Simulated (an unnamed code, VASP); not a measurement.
# ZrSeS: VASP beside the unnamed code

One calculation is typed for both programs; each brings its own data sets. How far apart do they land? Of the first pair: The structure shown is the start of the unnamed-code relaxation below; VASP solves that cell, so the two are compared at the walk's first step.

Method: plane waves, with VASP 6.6.1 beside it; PBE with D3(BJ), in the unnamed code.

**1. Starting point**

The cell holds 3 atoms: 1 Zr, 1 S and 1 Se. Cell: a = 3.735 Å, b = 3.735 Å, c = 33.200 Å, α = 90.0°, β = 90.0°, γ = 120.0°. Vacuum lies along c.

**2. The unnamed code: relaxation, PBE with D3(BJ)**

The unnamed code runs on its default PAW (the set named soft_2) files.

The two programs are compared at the cell with which this relaxation starts, whose forces are those of its first step.

Contents of input.yaml:

```yaml
crystal:
  lattice:
    - [3.735, 0.0, 0.0]
    - [-1.8675, 3.2346048831, 0.0]
    - [0.0, 0.0, 33.2]
  atoms:
    - { symbol: Zr, position: [0.0, 0.0, 0.5] }
    - { symbol: S, position: [0.3333333333, 0.6666666667, 0.5451807229] }
    - { symbol: Se, position: [0.6666666667, 0.3333333333, 0.4548192771] }
  periodic: [true, true, false]
kpoints:
  mp_grid: { grid: [6, 6, 1] }
hamiltonian:
  xc: pbe
  dispersion: d3bj
scf:
  occupations: { method: fermi_dirac, width: 0.02 }
relax:
  f_tol: 0.01
  max_steps: 100
  cell: {}
```

Run with:

```sh
dft run input.yaml --threads 4 --pin off --max-ram 17510MiB --backend cpu --events-out ev --progress --plain --runs-dir out
```

Numbers of over 12 decimals in the logs are rounded to 6 here.

Output:

```text
Engine: dft, aarch64-unknown-linux-gnu
Pseudopotentials: kind: paw
Pseudopotential: Zr, paw, valence charge 12, recommended cutoff 420 eV (normal), Zr.paw
Pseudopotential: S, paw, valence charge 6, recommended cutoff 420 eV (normal), S.paw
Pseudopotential: Se, paw, valence charge 16, recommended cutoff 420 eV (normal), Se.paw
Functional definition: PBE
  parameter kappa = 0.804
  parameter beta = 0.066725
  exchange = pbe_x(kappa = kappa, mu = beta*pi^2/3)
  correlation = pbe_c(beta = beta)
Crystal: 3 atoms, lattice volume = 401.097 Å³
Basis set: ecut = 420 eV, 7899 PW (Γ), exchange–correlation on 50×50×450 points (8 copies of the dense FFT grid, shifted against one another)
Bands: 21, of which v1, the nominal top of the filled ones, is band 17 counted from 1 (16 counted from 0)
Symmetry: 6 space group operations
Space group: P3m1 (ITA 156), of the structure as read, at distance tolerance 7.4e-5 Å
k-points: 7 of 36 (time reversal used)
Non-local potential: Zr, projectors of the file, l = 0: 3, l = 1: 2, l = 2: 2, l = 3: 2
Non-local potential: S, projectors of the file, l = 0: 2, l = 1: 2, l = 2: 2
Non-local potential: Se, projectors of the file, l = 0: 2, l = 1: 2, l = 2: 3, l = 3: 1
PAW form: soft (Blöchl's): semilocal exchange-correlation on the pseudo side does not see the compensation charge
PAW one-centre angular grid: Zr, 590 points (default); XC on 64 Gauss nodes
PAW one-centre angular grid: S, 110 points (default); XC on 64 Gauss nodes
PAW one-centre angular grid: Se, 590 points (default); XC on 64 Gauss nodes
Initial density: superposition of atomic densities (neutral atoms: chi_scale 0, normalization atom), corrected by the library's trained network
Initial wavefunctions: pseudopotential atomic-orbital guess
Functional: x = pbe(κ = 0.804, μ = 0.219515), c = pbe(β = 0.066725)
SCF iter   1: F=—  HF=-10559.995663 eV  |F-HF|=—  |Δ(HF+E_count)|=         —  Δρ=6.66e-4  dr2=9.24e-3  ethr=1.77e-3  ⟨swp⟩=13.6  Hψ=1068  notcnv=0
preconditioner: auto → Resta (q_TF=auto, 1.808 Å⁻¹)  ε∞=2.0  [insulator: Δε(μ)=0.849 eV  Ē_g=7.527 eV  σ=0.020 eV  W_gap=1.00  n_scr=18 (ndim 8)  ℏωp=7.4 eV  f_vac=0.796  D(μ)=0.00/eV (n_scr^D=0)  ε∞_Penn≈2.0  vacuum switching on, ρ_ref=4.1e-3 e/Å³]
SCF iter   2: F=—  HF=-10559.997511 eV  |F-HF|=—  |Δ(HF+E_count)|=   1.85e-3  Δρ=7.54e-4  dr2=1.83e-2  ethr=2.72e-5  ⟨swp⟩=4.1  Hψ=421  notcnv=0
SCF iter   3: F=—  HF=-10559.995868 eV  |F-HF|=—  |Δ(HF+E_count)|=   1.64e-3  Δρ=2.53e-4  dr2=7.63e-4  ethr=2.72e-5  ⟨swp⟩=3.1  Hψ=247  notcnv=0
SCF iter   4: F=—  HF=-10559.996245 eV  |F-HF|=—  |Δ(HF+E_count)|=   3.77e-4  Δρ=9.88e-5  dr2=1.23e-4  ethr=2.24e-6  ⟨swp⟩=3.0  Hψ=259  notcnv=0
SCF iter   5: F=—  HF=-10559.996341 eV  |F-HF|=—  |Δ(HF+E_count)|=   9.61e-5  Δρ=3.86e-5  dr2=1.22e-5  ethr=3.62e-7  ⟨swp⟩=3.0  Hψ=246  notcnv=0
SCF iter   6: F=—  HF=-10559.996307 eV  |F-HF|=—  |Δ(HF+E_count)|=   3.45e-5  Δρ=1.57e-5  dr2=1.18e-6  ethr=3.59e-8  ⟨swp⟩=3.6  Hψ=294  notcnv=0
SCF iter   7: F=-10559.996307 eV  HF=-10559.996307 eV  |F-HF|=4.16e-7  |Δ(HF+E_count)|=   4.19e-7  Δρ=4.67e-6  dr2=9.68e-8  ethr=2.94e-10  ⟨swp⟩=5.0  Hψ=769  notcnv=0
SCF 1 converged in 7 iterations: F = -10559.996307 eV  dr2 = 9.68e-8
  greatest PAW one-centre occupation: 1.000 electrons in one spin orbital (limit 2), on the Se atom at site 2 (counted from 0), in its partial waves of l = 2
relax step   1: F+E_penalty+E_count = -10559.99630735 eV  Δ(F+E_penalty+E_count) = +0.000e0 eV  max|allowed force component| = 1.819e0 eV/Å  Δτ_max = 0.0000 Å  P = -0.197 N/m  Ω = 401.097 Å³  fix = [c, alpha, beta]  reactions: c -0.000 N/m  (7 SCF iters, dr2 threshold 1.00e-7 eV, accepted)
[...]
relax step   3: F+E_penalty+E_count = -10560.11183013 eV  Δ(F+E_penalty+E_count) = -1.098e-1 eV  max|allowed force component| = 2.590e-2 eV/Å  Δτ_max = 0.0767 Å  P = -0.383 N/m  Ω = 398.945 Å³  energy of the carried Pulay correction = +4.016e-5 eV  fix = [c, alpha, beta]  reactions: c -0.000 N/m  (8 SCF iters, dr2 threshold 3.00e-7 eV, accepted)
[...]
relax step   4: F+E_penalty+E_count = -10560.11312165 eV  Δ(F+E_penalty+E_count) = -1.292e-3 eV  max|allowed force component| = 5.902e-2 eV/Å  Δτ_max = 0.0136 Å  P = -0.127 N/m  Ω = 395.523 Å³  energy of the carried Pulay correction = +1.045e-4 eV  fix = [c, alpha, beta]  reactions: c -0.000 N/m  (6 SCF iters, dr2 threshold 2.17e-7 eV, accepted)
[...]
relax step   5: F+E_penalty+E_count = -10560.11333296 eV  Δ(F+E_penalty+E_count) = -2.113e-4 eV  max|allowed force component| = 9.162e-3 eV/Å  Δτ_max = 0.0047 Å  P = +0.028 N/m  Ω = 395.171 Å³  energy of the carried Pulay correction = +1.111e-4 eV  fix = [c, alpha, beta]  reactions: c +0.000 N/m  (6 SCF iters, dr2 threshold 2.18e-7 eV, accepted)
[...]
relax step   6: F+E_penalty+E_count = -10560.11322036 eV  Δ(F+E_penalty+E_count) = +1.126e-4 eV  max|allowed force component| = 9.261e-3 eV/Å  Δτ_max = 0.0000 Å  P = +0.027 N/m  Ω = 395.171 Å³  fix = [c, alpha, beta]  reactions: c +0.000 N/m  stress off target by 2.73e-2 N/m on what of the cell is left free  SCF on the basis re-selected at this cell (its energy is not comparable with the rows above)  (6 SCF iters)
basis re-selected at this cell: Δ(F+E_penalty+E_count) = +1.126e-4 eV, ΔP = -0.001 N/m vs the last step (what re-selecting the basis moved, of the pressure what is left beyond the Pulay correction that the steps carried, after the strain that the cell walked since its last selection, with what the two solves' SCF thresholds leave and, on support functions, any second-order correction that the steps lacked; it is no m [...]
SCF converged after 6 iterations
Free energy (F): -10560.113220 eV
Harris-Foulkes:  -10560.113220 eV  (|F-HF|=1.69e-10)
Internal energy: -10560.113220 eV  (E = F + TS)
E sigma→0 (E₀):  -10560.113220 eV
Entropy (-TS):   -0.000000 eV (-0.000 meV/atom)
Fermi energy:    -5.479467 eV
--- Per-component energies (eV) ---
  E_band       = -1003.227151
  E_kinetic    = 558.517949
  E_local      = -63544.250099  (includes V_loc(G=0)·N_el)
  E_nonlocal   = -489.786875
  E_hartree    = 31357.364339
  E_xc         = -363.970796
  E_vxc        = -377.688573  (∫ρ·V_xc dr)
  E_paw        = -5464.546478  (= ΣΔE_a)
  E_vpaw       = 135.252411  (= ΣTr[D̂ρ^β])
  E_aug_tail   = -0.000569  (compensation charges beyond the density's cutoff)
  E_ewald      = 27387.335267
  E_disp       = -0.775959  (pairwise vdW)
  E_smearing   = -0.000000  (= −TS)
  E_closure    = 0.000000  (closes the sum)
  Σ components = -10560.113220   (vs F -10560.113220, Δ=0.00e0)
--- Forces (eV/Å), atoms counted from 1 ---
  atom   1  Zr    -0.00000000     0.00000000     0.00206790
  atom   2  S      0.00000000     0.00000000     0.00719175
  atom   3  Se     0.00000000    -0.00000000    -0.00926174
  max |Σ_I F_I| component: 2.09e-6 eV/Å
--- 2D stress c σ (N/m, compression-positive) ---
        0.027260       0.000000       0.000000
        0.000000       0.027260      -0.000000
        0.000000      -0.000000       0.000000
  P = ½ c Tr σ = 0.0273 N/m
--- Relaxed structure (5 steps of the walk, 5 accepted, 1 SCFs on fresh bases) ---
  F+E_penalty+E_count = -10560.11322036 eV   max|allowed force component| = 9.261e-3 eV/Å   (the final SCF, on the basis selected at the relaxed cell)
  cell:  # Å, volume = 395.1712 Å³
    - [3.707305, 0.0, 0]
    - [-1.853652, 3.210620, 0]
    - [0, 0, 33.2]
  atoms:
    - { symbol: Zr, position: [2.7998767247843487e-18, 0, 0.502457] }
    - { symbol: S, position: [0.333333, 0.666667, 0.544536] }
    - { symbol: Se, position: [0.666667, 0.333333, 0.453007] }
```

Run time: 11 s. Hardware: 4 threads of Arm Neoverse V1, shared host; peak memory 0.64 GiB.

**3. VASP: single point, PBE with D3(BJ), start cell, pair 1**

The same cell, functional, mesh and smearing now go to VASP, with its own data sets.

Lines of VASP's logs that name or quote its potential files are left out.

Contents of INCAR:

```
SYSTEM = ZrSeS
PREC = Accurate
ENCUT = 400
EDIFF = 1E-06
NELM = 120
ISMEAR = -1
SIGMA = 0.02
LREAL = .FALSE.
ALGO = Normal
GGA = PE
IVDW = 12
NBANDS = 18
LASPH = .TRUE.
LORBIT = 11
LWAVE = .FALSE.
LCHARG = .FALSE.
ISIF = 2
LDIPOL = .TRUE.
IDIPOL = 3
DIPOL = 0.5 0.5 0.5
LVHAR = .TRUE.
GGA_COMPAT = .FALSE.
EFERMI = MIDGAP
NELMDL = -8
KPAR = 2
```

Contents of POSCAR:

```
ZrSeS
1.0
    3.7350000000      0.0000000000      0.0000000000
   -1.8675000000      3.2346050000      0.0000000000
    0.0000000000      0.0000000000     33.2000000000
Zr S Se
1 1 1
Direct
    0.0000000000      0.0000000000      0.5000000000
    0.3333332818      0.6666665636      0.5451807229
    0.6666667182      0.3333334364      0.4548192771
```

Contents of KPOINTS:

```
Automatic mesh
0
Gamma
6 6 1
0 0 0
```

The projector-augmented-wave data sets are Zr_sv, S and Se (PBE family, release 64).

Run with:

```sh
mpirun -np 2 vasp_std
```

Output:

```text
[banner, memory and clock lines left out]
running    2 mpi-ranks, on    1 nodes
 distrk:  each k-point on    1 cores,    2 groups
 distr:  one band on    1 cores,    1 groups

 POSCAR found type information on POSCAR ZrS Se
 POSCAR found :  3 types and       3 ions
 LDA part: xc-table for (Slater+PW92), standard interpolation
 POSCAR, INCAR and KPOINTS ok, starting setup
 FFT: planning ... GRIDC
 FFT: planning ... GRID_SOFT
 FFT: planning ... GRID
 WAVECAR not read
 entering main loop
       N       E                     dE             d eps       ncg     rms          rms(c)
DAV:   1     0.136335141317E+03    0.13634E+03   -0.90161E+03   332   0.770E+02
DAV:   2    -0.360512005872E+01   -0.13994E+03   -0.13319E+03   348   0.188E+02
DAV:   3    -0.219694325692E+02   -0.18364E+02   -0.18332E+02   466   0.600E+01
DAV:   4    -0.223119720440E+02   -0.34254E+00   -0.34193E+00   374   0.879E+00
DAV:   5    -0.223294564331E+02   -0.17484E-01   -0.17476E-01   398   0.155E+00
DAV:   6    -0.223296709021E+02   -0.21447E-03   -0.21445E-03   358   0.212E-01
DAV:   7    -0.223296799917E+02   -0.90896E-05   -0.90894E-05   432   0.311E-02
DAV:   8    -0.223296801184E+02   -0.12677E-06   -0.12672E-06   320   0.477E-03    0.144E+01
DAV:   9    -0.204339013332E+02    0.18958E+01   -0.63262E+00   286   0.141E+01    0.649E+00
DAV:  10    -0.203870031836E+02    0.46898E-01   -0.71797E-01   366   0.444E+00    0.255E+00
DAV:  11    -0.203885043580E+02   -0.15012E-02   -0.77071E-02   352   0.163E+00    0.678E-01
DAV:  12    -0.203873346316E+02    0.11697E-02   -0.62812E-03   352   0.547E-01    0.330E-01
DAV:  13    -0.203864810804E+02    0.85355E-03   -0.18781E-03   392   0.289E-01    0.112E-01
DAV:  14    -0.203863815588E+02    0.99522E-04   -0.21902E-04   344   0.903E-02    0.402E-02
[...]
DAV:  19    -0.203867325736E+02   -0.10376E-03   -0.18038E-06   288   0.671E-03    0.215E-03
DAV:  20    -0.203867748524E+02   -0.42279E-04   -0.14724E-06   290   0.361E-03    0.223E-03
DAV:  21    -0.203868253016E+02   -0.50449E-04   -0.19793E-06   284   0.375E-03    0.126E-03
DAV:  22    -0.203868313495E+02   -0.60479E-05   -0.79000E-08   256   0.102E-03    0.816E-04
DAV:  23    -0.203868438218E+02   -0.12472E-04   -0.38467E-07   228   0.161E-03    0.412E-04
DAV:  24    -0.203868466864E+02   -0.28646E-05   -0.57078E-08   246   0.657E-04    0.358E-04
DAV:  25    -0.203868483577E+02   -0.16713E-05   -0.36458E-08   242   0.519E-04    0.894E-05
DAV:  26    -0.203868488220E+02   -0.46426E-06   -0.67162E-09   208   0.248E-04
   1 F= -.21154116E+02 E0= -.21154116E+02  d E =-.673950E-10
```

(Part 1 of 2 ends here.)

[Lines on the potential files, build, host, timing and source positions are cut from VASP's logs without a mark.]

[Logs are printed without paths, hosts, clocks, repeated set-up lines and the standing remarks that a program may print on its own settings, such as how far it seeks lower states.]

[Hosts, paths, dates, database ids (printed as entryN), source tags and the programs' standing remarks are cut or masked in the printed files.]

[VASP runs that did not converge can be left out without a line of their own.]
